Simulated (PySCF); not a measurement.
C4H5BO2, SMILES C=CB1OCC1=O.

Coordinates come from a PBE-D3(BJ)/def2-SVP optimisation. The structure was generated by enumeration, and PubChem lists no compound with its InChIKey, so it may never have been made. Other conformers were not sampled.

Two levels are set side by side: TDA-PBE/def2-SVPD (PySCF) and TDA-M06-2X/def2-SVPD (PySCF). Vertical, same geometry. The lowest singlet is HOMO→LUMO 99 % with PBE and HOMO→LUMO 81 %, HOMO→LUMO+1 15 % with the other functional; states are paired by order. Differences are taken from unrounded values.

```csv
quantity,TDA-M06-2X
lowest singlet excitation (eV),2.78
lowest triplet excitation (TDA) (eV),2.25
first bright state (f over 0.05) (eV),5.93
its oscillator strength,0.25
```

**Question.** What does TDA-PBE give, and how far is it from TDA-M06-2X? (The exact figures need the calculation; the answer reports its results.)

**Answer.** 
```
quantity                               TDA-PBE  TDA-PBE minus TDA-M06-2X
-------------------------------------  -------  ------------------------
lowest singlet excitation (eV)            2.41                     -0.37
lowest triplet excitation (TDA) (eV)      1.89                     -0.37
first bright state (f over 0.05) (eV)     4.51                     -1.42
its oscillator strength                   0.09                     -0.16
```

A lower first singlet is the usual sign of a functional without exact exchange. Differences between two approximate levels are no errors against the true value.

Rough cost on one machine, each run with all the roots and properties that it gave: TDA-M06-2X against TDA-PBE about 9 times.
